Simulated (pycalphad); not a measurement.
An equivalent pycalphad script:

```python
from pycalphad import Database, equilibrium, calculate, variables as v
import numpy as np
db = Database('COST507.tdb')
comps = ['CU', 'NI', 'VA']
phases = ['FCC_A1', 'LIQUID']
eq = equilibrium(db, comps, phases, {v.X('NI'): 0.0037, v.T: np.arange(1950, 499, -25), v.P: 101325, v.N: 1}, output=['HM', 'SM'])
```

Source of the numbers: pycalphad with the COST 507 light-alloy database (1999); pressure 1 atm. The database dates from 1999; later assessments differ in places, in temperatures and in the compounds included. Phase fractions are per mole of atoms. Diffusion is slow at the low end, where real alloys seldom reach equilibrium.

Results at three of the temperatures:

```
T = 1900.00 K, P = 101325 Pa, N = 1 mol of atoms
G = -120118 J/mol, H = 59660 J/mol, S = 94.62 J/(mol K)  (SER reference)
chemical potentials (J/mol): Cu -119853, Ni -191569
phase             fraction      x(Cu)      x(Ni)
LIQUID              1.0000     0.9963     0.0037
```

```
T = 1475.00 K, P = 101325 Pa, N = 1 mol of atoms
G = -81524 J/mol, H = 46308 J/mol, S = 86.67 J/(mol K)  (SER reference)
chemical potentials (J/mol): Cu -81335, Ni -132453
phase             fraction      x(Cu)      x(Ni)
LIQUID              1.0000     0.9963     0.0037
```

```
T = 1000.00 K, P = 101325 Pa, N = 1 mol of atoms
G = -46482 J/mol, H = 18878 J/mol, S = 65.36 J/(mol K)  (SER reference)
chemical potentials (J/mol): Cu -46354, Ni -80992
phase             fraction      x(Cu)      x(Ni)
FCC_A1              1.0000     0.9963     0.0037
```

Changes of the phase set, refined by bisection:

```tsv
T (°C)	phases above	phases below
1086.9	liquid	fcc + liquid
1086.1	fcc + liquid	fcc
```

FCC_A1 is fcc.
